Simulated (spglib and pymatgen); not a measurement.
Space group P2₁/c (No. 14); a = 5.4859 Å, b = 5.6061 Å, c = 9.5217 Å, α = γ = 90.00°, β = 125.15°

| atom | site | symmetry | x | y | z |
|---|---|---|---|---|---|
| Eu | 4e | 1 | 0.2394 | 0.5478 | 0.2490 |
| Mg | 2a | -1 | 0.0000 | 0.0000 | 0.0000 |
| Ir | 2d | -1 | 0.5000 | 0.0000 | 0.5000 |
| O | 4e | 1 | 0.8374 | 0.3010 | 0.0429 |
| O | 4e | 1 | 0.6623 | 0.4782 | 0.2460 |
| O | 4e | 1 | 0.2592 | 0.2927 | 0.4560 |

### Question
Compute the powder pattern for Cu Kα1 radiation (λ = 1.54056 Å).

### Answer
Simulated powder pattern, Cu Kα1, λ = 1.54056 Å (kinematic, ideal powder, no thermal factors, no anomalous dispersion; the 30 strongest lines at most, above 1 %, up to 2θ = 90°):

```tsv
2θ (°)	d (Å)	I/Imax (%)	hkl
19.50	4.549	43	(011)
19.78	4.486	16	(100)
19.79	4.483	25	(-1 0 2)
25.41	3.502	6.5	(110)
25.42	3.501	6.4	(-1 1 2)
31.90	2.803	46	(020)
32.38	2.763	100	(111)
32.39	2.762	100	(-1 1 3)
32.62	2.743	51	(-2 0 2)
33.96	2.637	9.2	(021)
37.82	2.377	16	(120)+(-1 2 2)
38.18	2.355	7.3	(013)
38.28	2.349	15	(-2 1 1)
38.35	2.345	6.5	(-1 0 4)
46.27	1.960	45	(-2 2 2)
46.63	1.946	27	(004)
51.09	1.786	5.6	(-2 1 5)
53.05	1.725	14	(130)+(-1 3 2)
57.15	1.611	14	(131)
57.15	1.610	14	(-1 3 3)
57.61	1.599	20	(024)
58.05	1.588	34	(-3 1 1)+(202)
58.07	1.587	34	(-3 1 5)+(-2 0 6)
67.78	1.381	13	(222)
67.80	1.381	13	(-2 2 6)
68.34	1.371	7.0	(-4 0 4)
76.87	1.239	5.4	(-3 3 1)
76.89	1.239	5.5	(-3 3 5)
77.40	1.232	16	(115)+(-4 2 4)
77.42	1.232	8.8	(-1 1 7)
```

The structure is the DFT-relaxed one (GGA, GGA+U or r2SCAN) of Materials Project entry mp-1188494. Worked out with spglib and pymatgen to 0.01 Å.
